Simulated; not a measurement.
Reaction (SMILES): [CH2][SiH2]O[SiH3] -> [CH2-][SiH2]O[SiH3] (an electron is taken up)

Wanted: adiabatic electron affinity (electronic), in eV. Positive where the reaction releases energy. Conventions: UHF or UKS for open shells; spin-orbit terms left out; frozen cores in correlated levels; no dispersion term unless named; non-relativistic. CBS(X,Y): correlation extrapolated as X^-3; Hartree-Fock from the larger set. [CCSD(T)-MP2]/basis is that difference in the basis named. First-principles rows: single points at B3LYP-D3(BJ) geometries. Sets without +, aug- or the D of def2-TZVPD hold no diffuse functions, which anions need.

```
species              coefficient  E at HF/STO-3G, Eh  E at B3LYP/def2-TZVPD, Eh
-------------------  -----------  ---------------------------  ----------------------------------
[CH2][SiH2]O[SiH3]            +1                   -686.51891                          -696.66774
[CH2-][SiH2]O[SiH3]           -1                   -686.31621                          -696.72120
```

Coupled cluster is a level with limits of its own, used here on species with T1 under 0.025 (0.045 for open shells) and stable references: RI-MP2/CBS(aug-cc-pV(T+d)Z,aug-cc-pV(Q+d)Z)+[CCSD(T)-MP2]/aug-cc-pV(T+d)Z. Value to compare with, RI-MP2/CBS(aug-cc-pV(T+d)Z,aug-cc-pV(Q+d)Z)+[CCSD(T)-MP2]/aug-cc-pV(T+d)Z: 1.58 eV. 1 Eh = 27.2114 eV.

Problem. Compute it at each level from the table, and compare with RI-MP2/CBS(aug-cc-pV(T+d)Z,aug-cc-pV(Q+d)Z)+[CCSD(T)-MP2]/aug-cc-pV(T+d)Z.

Solution. 
- HF/STO-3G: the sum of coefficient times E is -0.20270 Eh, or -5.516 eV. Result: -5.52 eV. Its difference against RI-MP2/CBS(aug-cc-pV(T+d)Z,aug-cc-pV(Q+d)Z)+[CCSD(T)-MP2]/aug-cc-pV(T+d)Z is -7.10 eV.
- B3LYP/def2-TZVPD: the sum of coefficient times E is 0.05346 Eh, or 1.455 eV. Result: 1.45 eV. Its difference against RI-MP2/CBS(aug-cc-pV(T+d)Z,aug-cc-pV(Q+d)Z)+[CCSD(T)-MP2]/aug-cc-pV(T+d)Z is -0.13 eV.
